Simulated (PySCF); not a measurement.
Gas-phase reaction: 3 LiOH + 2 C4H10 (n-butane) ⇌ 3 LiH + CH3CHO (ethanal) + 2 C3H8O (1-propanol)

Method: PySCF energies plus ideal-gas RRHO corrections (1 bar). The comparison is the NASA 1993 polynomial table, which mixes measured and estimated data. S°(298 K) at PBE0/def2-TZVP differs from the NASA 1993 table for C4H10 (n-butane) (-9 J/mol/K), C3H8O (1-propanol) (-22 J/mol/K); whether the harmonic model or the table's entry is off was not settled. † marks an energy on the PBE0/def2-TZVP geometry and frequencies. MP2 freezes the core. All species are closed-shell singlets. B3LYP is the form with VWN-RPA correlation. For Li the outer core is correlated in a valence basis, which is rough. No R ln 2 is added for the mirror-image form of C3H8O (1-propanol). MP2 isn't extrapolated to the basis-set limit; its ΔH°(298 K) is 669.1 kJ in def2-SVP and 721.0 kJ in def2-TZVPP. The harmonic model lacks anharmonicity and excited electronic states, which grow with temperature; levels with a mode under 35 cm⁻¹ are left out. Internal rotation in C4H10 (n-butane), CH3CHO (ethanal), C3H8O (1-propanol) is treated as a harmonic vibration of one conformer, which makes the entropy rough. The table's entry may be an old estimate for LiOH, LiH, C3H8O (1-propanol) (not checked at source).

log10 K (1 bar standard state):

| T (K) | table | B3LYP/def2-TZVP† | M06-2X/def2-TZVP† | MP2/def2-SVP† | PBE0/def2-SVP† |
|---|---|---|---|---|---|
| 800 | -37.2 | -35.9 | -37.1 | -36.0 | -33.3 |
| 1000 | -28.2 | -27.2 | -28.1 | -27.3 | -25.1 |
| 1400 | -18.0 | -17.3 | -17.9 | -17.3 | -15.8 |
| 1800 | -12.3 | -11.7 | -12.3 | -11.8 | -10.6 |
| 2500 | -6.8 | -6.4 | -6.8 | -6.4 | -5.6 |
Ten kJ in ΔG° is worth 0.65 decades in K at 800 K and 0.21 at 2500 K.
